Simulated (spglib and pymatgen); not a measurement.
The cell below is in an arbitrary setting: basis, origin, orientation and order of atoms are not standard.

```cif
data_F6Rb3Sc
_chemical_formula_sum 'F6 Rb3 Sc1'
_space_group_name_H-M_alt 'P 1'
_space_group_IT_number 1
_cell_length_a 6.53980
_cell_length_b 6.53980
_cell_length_c 9.24869
_cell_angle_alpha 135.000
_cell_angle_beta 135.000
_cell_angle_gamma 60.000
loop_
_space_group_symop_operation_xyz
  'x, y, z'
loop_
_atom_site_label
_atom_site_type_symbol
_atom_site_fract_x
_atom_site_fract_y
_atom_site_fract_z
_atom_site_occupancy
F1 F 0.93314 0.04772 0.37255 1
F2 F 0.49710 0.04772 0.93651 1
F3 F 0.49710 0.04772 0.37255 1
F4 F 0.49710 0.48376 0.37255 1
F5 F 0.06106 0.04772 0.93651 1
F6 F 0.49710 0.61168 0.93651 1
Rb1 Rb 0.49710 0.04772 0.65453 1
Rb2 Rb 0.99710 0.54772 0.90453 1
Rb3 Rb 0.99710 0.54772 0.40453 1
Sc1 Sc 0.49710 0.04772 0.15453 1
```

Q: Reduce this cell to its standard setting and name the space group.

A: Cubic, point group m-3m, Pearson symbol cF40; the primitive cell holds 10 atoms. Sites, in one of the equivalent choices of origin:

Space group Fm-3m (No. 225); a = 9.2487 Å, b = 9.2487 Å, c = 9.2487 Å, α = 90.00°, β = 90.00°, γ = 90.00°

```csv
atom,site,symmetry,x,y,z
Rb,8c,-43m,0.2500,0.2500,0.2500
Rb,4b,m-3m,0.5000,0.5000,0.5000
Sc,4a,m-3m,0.0000,0.0000,0.0000
F,24e,4m.m,0.0000,0.0000,0.2180
```

Structure: Materials Project mp-1113822, relaxed with DFT. By spglib and pymatgen, symprec 0.01 Å.
